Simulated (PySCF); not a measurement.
BeF, SMILES [F][Be+], charge +1.

Geometry: PBE0-D3(BJ)/def2-TZVPD. The multiplicity is an assumed one; other spin states were not compared.

Calculation: ωB97X/def2-TZVPD (PySCF).

The total energy is -114.29933 hartree and the point group is C∞v. The highest occupied level is -21.83 eV and the lowest empty level is -8.51 eV. The orbital gap is 13.32 eV. The dipole moment about the centre of nuclear charge is 7.78 D and the mean static polarisability comes out as 7.2 bohr³ (1.06 Å³). The polarisability, principal values comes out as 6.8, 6.8, 7.9 bohr³.
